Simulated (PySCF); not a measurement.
H5Si2, charge -1. Atoms are numbered in the order given.

```xyz
7

Si    -1.0924     0.0071     0.0000
Si     1.2724    -0.1345     0.0000
H     -1.7433    -0.6926     1.1796
H     -1.7433    -0.6926    -1.1796
H     -1.8131     1.3473     0.0000
H      1.3898     0.9107     1.1321
H      1.3898     0.9107    -1.1321
```
Charge -1, spin multiplicity 1.

Geometry: PBE0-D3(BJ)/def2-SVPD.

Method: PBE/def2-TZVPD (PySCF).

Isolated molecule, no solvent. A positive occupied level means that this level leaves the electron formally unbound; only the finite basis holds it.

```json
{
 "total_energy": "-581.69837 hartree",
 "point_group": "Cs",
 "highest_occupied_level": "0.25 eV",
 "lowest_empty_level": "3.40 eV",
 "orbital_gap": "3.14 eV",
 "dipole_moment_about_the_centre_of_nuclear_charge": "2.01 D",
 "mean_static_polarisability": "105.1 bohr³ (15.57 Å³)",
 "polarisability_principal_values": "84.6, 91.3, 139.4 bohr³"
}
```
